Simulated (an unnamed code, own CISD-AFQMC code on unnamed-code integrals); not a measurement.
BCl, SMILES `[B]Cl` (excited triplet) (charge 0, multiplicity 3). This triplet is an excited state, 2.52 eV above the relaxed singlet at the level composite: frozen-core CCSD(T) with HF/cc-pV5Z and the correlation energy extrapolated as X^-3 from cc-pVQZ and cc-pV5Z, plus CCSDT(Q) minus CCSD(T) in cc-pVTZ // B3LYP-D3(BJ)/def2-TZVP (unnamed code).

Cartesian coordinates (Å):
SMILES: [B]Cl
```xyz
2

B      0.8526     0.0000     0.0000
Cl    -0.8526     0.0000     0.0000
```
Charge 0, spin multiplicity 3.

Frozen-core correlation energies in cc-pVTZ at a geometry from B3LYP-D3(BJ)/def2-TZVP, on an HF energy of -484.10192 Ha (<S^2> = 2.01). Wave-function levels are from the unnamed code, the walk from an own CISD-AFQMC code on the unnamed code integrals (time step 0.005/Ha, trial state from CCSD amplitudes, largest double 0.03).

| level | correlation energy (mHa) |
|---|---|
| MP2 | -230.0 |
| CCSD | -252.1 |
| CCSD(T) | -263.2 |
| CCSDT(Q) | -264.7 |

**Question.** What correlation energy does phaseless AFQMC give, and where does it lie among these levels?

**Answer.** -264.4 ± 0.2 mHa (one standard error). AFQMC minus each level: MP2 -34.4 mHa, CCSD -12.3 mHa, CCSD(T) -1.1 mHa, CCSDT(Q) +0.3 mHa.
